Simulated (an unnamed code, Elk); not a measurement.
# How far do independent atoms describe CuGe?

Structure refinements treat a crystal as free atoms side by side. For a made-up structure of CuGe (cell and positions from a PBEsol relaxation) the runs below show what the calculated density changes in F(hkl).

Method: DFT, PBE, all-electron APW+lo, Dirac cores, scalar-relativistic bands, static density, no spin, in Elk 11.2.3 (patched build).

The structure was built from a prototype and need not be the compound's stable phase.

## 1. The starting structure

The structure is monoclinic, space group P2_1/m (No. 11). The conventional cell has a = 3.074 Å, b = 4.077 Å, c = 4.862 Å, α = 90.00°, β = 108.30°, γ = 90.00°. Ge has 7 Cu at 2.51 to 2.63 Å nearest. Cu has 7 Ge at 2.51 to 2.63 Å and 2 Cu at 2.52 to 2.53 Å nearest. Farther neighbours are not listed.

## 2. Ground state and structure factors

An all-electron density is needed, since X-rays see the cores too. Task 0 finds the density and task 195 Fourier-transforms it; tshift is off so that phases refer to the origin typed.

Input file elk.in:

```
tasks
  0
  195

xctype
  20

spinpol
  .false.

rgkmax
  7.0

gmaxvr
  14.0

lmaxo
  7

lmaxapw
  8

swidth
  0.002

tshift
  .false.

ramdisk
  .false.

hmaxvr
  5.5

maxscl
  120

epspot
  1e-06

sppath
  './'

avec
  5.77417928882 -0.01327636477 0.63211614964
  0.01769351353 7.70485619997 0.00143652748
  1.91914743918 -0.00521424519 8.98477239642

atoms
  2
  'Ge.in'
  2
  0.6460219292 0.2500374449 0.7043892265   0.000000 0.000000 0.000000
  0.3539780708 0.7499625551 0.2956107735   0.000000 0.000000 0.000000
  'Cu.in'
  2
  0.0809540772 0.7500310438 0.8386004699   0.000000 0.000000 0.000000
  0.9190459228 0.2499689562 0.1613995301   0.000000 0.000000 0.000000

ngridk
  8 6 5
```

The run is started by

```
> OMP_NUM_THREADS=4 elk
```

Numbers of over 12 decimals in the logs are rounded to 6 here.

Log:

```text
┌─────────────────────────┐
│ Elk code version 11.2.3 │
└─────────────────────────┘

All units are atomic (Hartree, Bohr, etc.)

┌─────────────────────────────────────────────────┐
│ Ground-state run starting from atomic densities │
└─────────────────────────────────────────────────┘

Lattice vectors :
   5.774179289     -0.1327636477E-01  0.6321161496
  0.1769351353E-01   7.704856200      0.1436527480E-02
   1.919147439     -0.5214245190E-02   8.984772396

Reciprocal lattice vectors :
   1.114200281     -0.2514288573E-02 -0.2379946460
  0.1866847336E-02  0.8154794854      0.7449879323E-04
 -0.7838892765E-01  0.4650799185E-04  0.7160588132

Unit cell volume      :    390.3806379
Brillouin zone volume :   0.6354060355

Muffin-tin inner radius fraction :   0.1000000000E-01

Nuclei treated as point charges

Species : 1 (Ge)
 parameters loaded from : Ge.in
 name : germanium
 nuclear charge    :   -32.00000000
 electronic charge :    32.00000000
 atomic mass :    132414.6196
 muffin-tin radius :    2.343151203
 number of radial points in muffin-tin :    993
 inner part over the whole radius :   0.9976546188E-02
 number on inner part of muffin-tin    :    702
 approximate nuclear radius :   0.7637961215E-04
 number of mesh points to nuclear radius :    340
 atomic positions (lattice), magnetic fields (Cartesian) :
  1 :  -0.35397807  0.25003744 -0.29561077    0.00000000  0.00000000  0.00000000
  2 :   0.35397807 -0.25003744  0.29561077    0.00000000  0.00000000  0.00000000

Species : 2 (Cu)
 parameters loaded from : Cu.in
 name : copper
 nuclear charge    :   -29.00000000
 electronic charge :    29.00000000
 atomic mass :    115837.2717
 muffin-tin radius :    2.343151203
 number of radial points in muffin-tin :    993
 inner part over the whole radius :   0.9963140153E-02
 number on inner part of muffin-tin    :    701
 approximate nuclear radius :   0.7406004541E-04
 number of mesh points to nuclear radius :    336
 atomic positions (lattice), magnetic fields (Cartesian) :
  1 :   0.08095408 -0.24996896 -0.16139953    0.00000000  0.00000000  0.00000000
  2 :  -0.08095408  0.24996896  0.16139953    0.00000000  0.00000000  0.00000000

Total number of atoms per unit cell :    4
Total muffin-tin volume :    215.5507528
 ratio of muffin-tin to unit cell volume :   0.5521553373

Spin treatment :
 spin-unpolarised

Number of Bravais lattice symmetries :    2
Number of crystal symmetries         :    2
Crystal has inversion symmetry
Real symmetric eigensolver will be used

k-point grid :      8     6     5
k-point offset :    0.000000000       0.000000000       0.000000000
k-point set is reduced with full crystal symmetry group
Total number of k-points :      122

Muffin-tin radius times maximum |G+k| :    7.000000000
 using average radius
Maximum |G+k| for APW functions       :    2.987429915
Maximum (1/2)|G+k|²                   :    4.462368750
Maximum |G| for potential and density :    14.00000000
Constant for pseudocharge density :    8
 order of it for each species :   15  15
 order of it for pair densities of each species (exact exchange by exxq0 0: 16) :   10  10
Radial integration step length :    1

G-vector grid sizes :     27    35    42
Number of G-vectors :    18071

Maximum angular momentum used for
 APW functions            :    8
 outer part of muffin-tin :    7
 inner part of muffin-tin :    2

Total nuclear charge    :   -122.0000000
Total core charge       :    60.00000000
Total valence charge    :    62.00000000
Total excess charge     :    0.000000000
Total electronic charge :    122.0000000

Effective Wigner radius, rₛ :   0.9141411865

Number of empty states         :     16
Total number of valence states :     48
Total number of core states    :     60

Third-order local-orbitals added for an l without core states : T
Total number of local-orbitals :     84

Exchange-correlation functional :     20     0     0
 Perdew-Burke-Ernzerhof, Phys. Rev. Lett. 77, 3865 (1996)
 gradient requirement :    1
[...]
correlation                 :     -5.950882
 electron entropic           :    -0.72856583235042E-03
 total energy                :     -7508.4011076347

Density of states at Fermi energy :    57.12183369
 (states/Hartree/unit cell)

Estimated indirect band gap :   0.7517402605E-03
 from k-point 31 to k-point 69
Estimated direct band gap   :   0.1389083176E-02
 at k-point 4

Charges :
 core                        :    60.00000000
 valence                     :    62.00000000
 interstitial                :    5.656272888
 muffin-tins (core leakage)
  species : 1 (Ge)
   atom 1                    :    30.60812169     (  0.4726097340E-03)
   atom 2                    :    30.60812169     (  0.4726097340E-03)
  species : 2 (Cu)
[...]
total in muffin-tins        :    116.3437271
 total calculated charge     :    121.9982870
 total charge                :    122.0000000
 error                       :   0.1712977702E-02

RMS change in Kohn-Sham potential (target) :   0.5335552811     (  0.1000000000E-05)
Absolute change in total energy (target)   :   0.3407589988     (  0.1000000000E-03)

[... loops 3 to 14 left out ...]

┌──────────────────┐
│ Loop number : 15 │
└──────────────────┘

Energies :
 Fermi                       :     0.293606
 sum of occupied eigenvalues :     -4305.9282905165
 electron kinetic            :      7653.8222221022
 core electron kinetic       :      6969.8692526222
 Coulomb                     :     -14867.191279655
 Coulomb potential           :     -11576.375617254
 nuclear-nuclear             :     -1157.6088334838
 electron-nuclear            :     -15876.970001839
 Hartree                     :      2167.3875556674
 Madelung                    :     -9079.0034710279
 xc potential                :     -383.37489536461
 exchange                    :     -288.88875178166
 correlation                 :     -5.958655
 electron entropic           :    -0.51931218414155E-03
 total energy                :     -7508.2169833234

Density of states at Fermi energy :    39.65447502
 (states/Hartree/unit cell)

Estimated indirect band gap :   0.1290413830E-02
 from k-point 81 to k-point 101
Estimated direct band gap   :   0.9082997933E-02
 at k-point 81

Charges :
 core                        :    60.00000000
 valence                     :    62.00000000
 interstitial                :    4.913201585
 muffin-tins (core leakage)
  species : 1 (Ge)
[...]
species : 2 (Cu)
[...]
total in muffin-tins        :    117.0867984
 total calculated charge     :    121.9983317
 total charge                :    122.0000000
 error                       :   0.1668261200E-02

RMS change in Kohn-Sham potential (target) :   0.8821290955E-06 (  0.1000000000E-05)
Absolute change in total energy (target)   :   0.1115117811E-05 (  0.1000000000E-03)

Convergence targets achieved

┌──────────────────┐
│ Loop number : 16 │
└──────────────────┘

Energies :
 Fermi                       :     0.293606
 sum of occupied eigenvalues :     -4305.9282560395
 electron kinetic            :      7653.8222307954
 core electron kinetic       :      6969.8692503445
 Coulomb                     :     -14867.191280761
 Coulomb potential           :     -11576.375615730
 nuclear-nuclear             :     -1157.6088334838
 electron-nuclear            :     -15876.970006794
 Hartree                     :      2167.3875595168
 Madelung                    :     -9079.0034728957
 xc potential                :     -383.37487110498
 exchange                    :     -288.88875188814
 correlation                 :     -5.958655
 electron entropic           :    -0.51931225800258E-03
 total energy                :     -7508.2169757978

Density of states at Fermi energy :    39.65448525
 (states/Hartree/unit cell)

Estimated indirect band gap :   0.1290415456E-02
 from k-point 81 to k-point 101
Estimated direct band gap   :   0.9083016118E-02
 at k-point 81

Charges :
 core                        :    60.00000000
 valence                     :    62.00000000
 interstitial                :    4.913200728
 muffin-tins (core leakage)
  species : 1 (Ge)
[...]
atom 2                    :    30.36135539     (  0.4605796352E-03)
  species : 2 (Cu)
   atom 1                    :    28.18204425     (  0.2180671014E-03)
   atom 2                    :    28.18204425     (  0.2180671014E-03)
 total in muffin-tins        :    117.0867993
 total calculated charge     :    121.9983317
 total charge                :    122.0000000
 error                       :   0.1668261195E-02

┌──────────────────────────────┐
│ Self-consistent loop stopped │
└──────────────────────────────┘

Warning : core states of species 1 leak from the muffin-tin :   0.4605796352E-03

Warning : core states of species 2 leak from the muffin-tin :   0.2180671014E-03

Wrote STATE.OUT
```

Run time: 60 s. Hardware: 4 threads of Arm Neoverse V1, shared host; peak memory 0.17 GiB.

SFACRHO.OUT:

```text

h k l indices transformed by vhmat matrix:
   1.000000000       0.000000000       0.000000000    
   0.000000000       1.000000000       0.000000000    
   0.000000000       0.000000000       1.000000000    

      h      k      l  multipl.   |H|            Re(F)            Im(F)           |F|

      0      0      0      1   0.0000000       122.00000      0.95088256E-17   122.00000    
      0      0      1      2  0.72033676       11.707822      0.54176197E-14   11.707822    
      0      1      0      2  0.81548163     -0.32831509E-02  -0.0000000      0.32831509E-02
      0     -1     -1      2   1.0880189       9.9092571      -0.0000000       9.9092571    
      0      1     -1      2   1.0881202      -9.8916759      0.27088098E-14   9.8916759    
      1      0      0      2   1.1393375       10.139786     -0.14898454E-13   10.139786    
     -1      0     -1      2   1.1408140       11.167576      0.13544049E-13   11.167576    
     -1      1      0      2   1.4010983      -62.145380     -0.27088098E-14   62.145380    
     -1     -1      0      2   1.4011154       62.174828      0.81264295E-14   62.174828    
     -1     -1     -1      2   1.4022770      -62.670687     -0.81264295E-14   62.670687    
      1     -1      1      2   1.4023384       62.699321     -0.10835239E-13   62.699321    
      0      0      2      2   1.4406735      -61.769796      0.54176197E-14   61.769796    
     -1      0      1      2   1.5272503       47.718827      0.27088098E-14   47.718827    
     -1      0     -2      2   1.5305533       48.202205      -0.0000000       48.202205    
      0      2      0      2   1.6309633      -90.722354     -0.10052224E-15   90.722354    
      0      1      2      2   1.6553943      -64.056653      0.67720246E-14   64.056653    
      0      1     -2      2   1.6555273       64.066251      0.13544049E-14   64.066251    
      1     -1     -1      2   1.7312914      -58.568255      0.66027240E-14   58.568255
```

Elk indexes on the primitive cell of elk.in and gives |H| = 4π sin θ/λ in inverse bohr. Below, one row stands for each form hkl of the conventional cell (m members, Friedel mates merged), F is for one primitive cell and the density is static (no thermal factor). Free-atom factors are Waasmaier and Kirfel's, and R is Σm||F|−|F'||/Σm|F|.

| hkl | m | sin θ/λ (Å⁻¹) | abs F, DFT | neutral atoms | diff. |
| --- | --- | --- | --- | --- | --- |
| 001 | 2 | 0.108 | 11.708 | 11.825 | -0.117 |
| 010 | 2 | 0.123 | 0.003 | 0.003 | +0.000 |
| 011 | 4 | 0.164 | 9.909 | 9.473 | +0.436 |
| 100 | 2 | 0.171 | 10.140 | 10.564 | -0.425 |
| 1 0 -1 | 2 | 0.172 | 11.168 | 11.593 | -0.425 |
| 110 | 4 | 0.211 | 62.145 | 62.503 | -0.357 |
| 1 1 -1 | 4 | 0.211 | 62.671 | 63.033 | -0.362 |
| 002 | 2 | 0.217 | 61.770 | 62.188 | -0.419 |
| 101 | 2 | 0.230 | 47.719 | 47.899 | -0.180 |
| 1 0 -2 | 2 | 0.230 | 48.202 | 48.390 | -0.188 |
| 020 | 2 | 0.245 | 90.722 | 91.671 | -0.949 |
| 012 | 4 | 0.249 | 64.057 | 64.853 | -0.796 |
| 111 | 4 | 0.260 | 58.568 | 59.414 | -0.846 |
| 1 1 -2 | 4 | 0.261 | 57.543 | 58.380 | -0.836 |

## 3. The highest occupied states alone

An energy window below the Fermi level keeps the highest occupied states, to see at which angles they scatter; shallow core shells can lie inside it and anion s states outside. No new self-consistency is needed.

elk.in: that of step 2 with these lines changed.

```diff
@@ -1,3 +1,2 @@
 tasks
-  0
   195
@@ -40,2 +39,5 @@
 
+wsfac
+  -0.147390 0.593610
+
 sppath
```

The run is started by

```
> OMP_NUM_THREADS=4 elk
```

Log:

```text
┌─────────────────────────────────┐
│ Elk code version 11.2.3 started │
└─────────────────────────────────┘

Info(readinput): the functional depends on the density's gradient
 muffin-tin radial points multiplied by    2.00000
 (not where nrmtscf is given)

┌────────────────────┐
│ Current task : 195 │
└────────────────────┘
Info(checkmt): changed muffin-tin radius of species 1 (Ge) from   2.4000 to   2.3432
Info(checkmt): changed muffin-tin radius of species 2 (Cu) from   2.4000 to   2.3432

Info(sfacrho): density structure factors written to SFACRHO.OUT

 Energy window :  -0.1473900000      0.5936100000

┌──────────────────┐
│ Elk code stopped │
└──────────────────┘
```

Wall time 7 s (4 threads); peak memory 0.17 GiB.

States within 12 eV below the Fermi level hold 29.81 electrons; any levels below the window count with the cores, and a count that is not whole means the window cuts a band. Their amplitudes can exceed the total, where window and core parts have opposite phase:

| hkl | sin θ/λ (Å⁻¹) | abs F, window | abs F, all |
| --- | --- | --- | --- |
| 001 | 0.108 | 8.484 | 11.708 |
| 010 | 0.123 | 0.003 | 0.003 |
| 011 | 0.164 | 11.098 | 9.909 |
| 100 | 0.171 | 12.002 | 10.140 |
| 1 0 -1 | 0.172 | 12.050 | 11.168 |
| 110 | 0.211 | 6.914 | 62.145 |
| 1 1 -1 | 0.211 | 6.875 | 62.671 |
| 002 | 0.217 | 6.072 | 61.770 |
| 101 | 0.230 | 0.937 | 47.719 |
| 1 0 -2 | 0.230 | 0.967 | 48.202 |

[end of part 1 of 2]

[Logs are printed without paths, hosts, clocks, repeated set-up lines and the standing remarks that a program may print on its own settings, such as how far it seeks lower states.]

[Hosts, paths, dates, database ids (printed as entryN), source tags and the programs' standing remarks are cut or masked in the printed files.]
